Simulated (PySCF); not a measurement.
W(O)(S)(Cl)(SH) (ClHOS₂W), SMILES [W]([SH])(=[O])([Cl])=[S], multiplicity 1. Heavy atoms are numbered as in [W:1](=[O:2])(=[S:3])([Cl:4])[SH:5]. Hydrogens are named by the atom that carries them.

Coordinates come from a B3LYP-D3(BJ)/def2-SVP optimisation. The spin state was assumed, not searched. The structure was generated by enumeration; whether it is a known compound was not checked. The def2 effective core potentials stand for the cores of W; spin–orbit coupling is left out. The values are those of a single conformer.

Method: ωB97X/def2-TZVP (PySCF).

Atomic charges (e), one atom of each kind:

```
atom     Mulliken  Löwdin
-------  --------  ------
W1              …   -0.09
O2          -0.42   -0.24
S3              …    0.09
Cl4         -0.28    0.07
S5 (SH)         …    0.09
H on S5      0.20    0.07
```

Q: Complete the blanks. (An estimate is asked for; the answer gives what the named calculation found.)

A: 
- W1, Mulliken: 1.13
- S3, Mulliken: -0.28
- S5 (SH), Mulliken: -0.35
